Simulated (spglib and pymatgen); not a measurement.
Simulated powder pattern, Co Kα, λ = 1.79026 Å (kinematic, ideal powder, no thermal factors, no anomalous dispersion; the 14 strongest lines at most, above 1 %, up to 2θ = 90°):

| 2θ (°) | I/Imax (%) |
|---|---|
| 24.46 | 55 |
| 34.87 | 52 |
| 36.00 | 96 |
| 39.95 | 60 |
| 44.01 | 39 |
| 45.99 | 85 |
| 48.29 | 27 |
| 50.14 | 53 |
| 50.99 | 100 |
| 54.86 | 60 |
| 59.75 | 57 |
| 63.26 | 28 |
| 84.14 | 29 |
| 89.95 | 25 |

Task: Which structure gives this pattern?
A. Mg2CoB2Ir5, P4/mbm (No. 127), a = b = 9.4469 Å, c = 2.8966 Å, α = β = γ = 90.00°
B. Mg2BeB2Ir5, P4/mbm (No. 127), a = b = 9.2869 Å, c = 2.8989 Å, α = β = γ = 90.00°
C. Mg2FeB2Ir5, P4/mbm (No. 127), a = b = 9.4595 Å, c = 2.9229 Å, α = β = γ = 90.00°
D. Mg2GeB2Ir5, P4/mbm (No. 127), a = b = 9.4175 Å, c = 2.9242 Å, α = β = γ = 90.00°

Result: A, Mg2CoB2Ir5, P4/mbm (No. 127), a = b = 9.4469 Å, c = 2.8966 Å, α = β = γ = 90.00°

Other candidates: Mg2FeB2Ir5, DFT-relaxed, Materials Project mp-1188243; Mg2GeB2Ir5, DFT-relaxed, Materials Project mp-1106175; Mg2BeB2Ir5, DFT-relaxed, Materials Project mp-1105674.

Coordinates from mp-1106047 of the Materials Project (computed, not measured). By spglib and pymatgen, symprec 0.01 Å.
